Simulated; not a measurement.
Dissociation curve of C₂H₂, SMILES C#C. The C1–H4 bond (C1 also carries C; H4 carries nothing else) is stretched with both fragments frozen at the PBE0/def2-TZVP optimised geometry.

Levels of theory: RMP2 = MP2 on RHF/cc-pVTZ, frozen core; UCCSD(T) = CCSD(T) on UHF/cc-pVTZ, frozen core; UMP2 = MP2 on UHF/cc-pVTZ, frozen core; CASSCF(10,10)/cc-pVTZ.

Energies are in mEh, each relative to the lowest point of its own curve near equilibrium.

| R / Å | RMP2 | UCCSD(T) | UMP2 | CASSCF(10,10) |
|---|---|---|---|---|
| 0.80 | 87.7 | 88.2 | 87.7 | 91.6 |
| 0.86 | 45.5 | 45.9 | 45.5 | 48.6 |
| 0.91 | 23.1 | 23.5 | 23.1 | 25.5 |
| 0.95 | 11.5 | 11.8 | 11.5 | 13.3 |
| 0.99 | 4.4 | 4.6 | 4.4 | 5.5 |
| 1.02 | 1.4 | 1.5 | 1.4 | 2.1 |
| 1.06 | 0.0 | 0.0 | 0.0 | 0.0 |
| 1.10 | 1.0 | 0.9 | 1.0 | 0.3 |
| 1.13 | 3.1 | 2.9 | 3.1 | 1.8 |
| 1.17 | 7.3 | 6.8 | 7.3 | 5.2 |
| 1.24 | 17.4 | 16.6 | 17.4 | 14.0 |
| 1.32 | 32.1 | 30.7 | 32.1 | 26.9 |
| 1.45 | 59.4 | 56.9 | 59.4 | 51.2 |
| 1.61 | 94.4 | 90.4 | 103.1 | 81.8 |
| 1.76 | 125.6 | 121.2 | 159.8 | 108.3 |
| 1.94 | 159.2 | 153.5 | 196.8 | 135.1 |
| 2.12 | 187.8 | 179.4 | 216.2 | 155.9 |
| 2.35 | 217.0 | 201.9 | 228.4 | 174.2 |
| 2.61 | 240.7 | 213.8 | 234.5 | 186.2 |
| 2.93 | 258.1 | 218.5 | 237.3 | 193.0 |
| 3.22 | 264.6 | 219.7 | 238.2 | 195.5 |
| 3.71 | 260.4 | 220.3 | 238.7 | 196.8 |

At the longest distance, 3.71 Å, RMP2 lies highest above its minimum (260.4 mEh) and CASSCF(10,10) lowest (196.8 mEh).

The restricted form behind RMP2 keeps the bonding electrons paired and can't separate into open-shell fragments. The T1 diagnostic of CCSD on the restricted reference of RMP2 exceeds 0.045 at 2.93 to 3.71 Å. The unrestricted determinant behind UCCSD(T), UMP2 is spin-contaminated at 1.61 to 3.71 Å (<S²> up to 1.3, against 0.00 for a pure singlet).
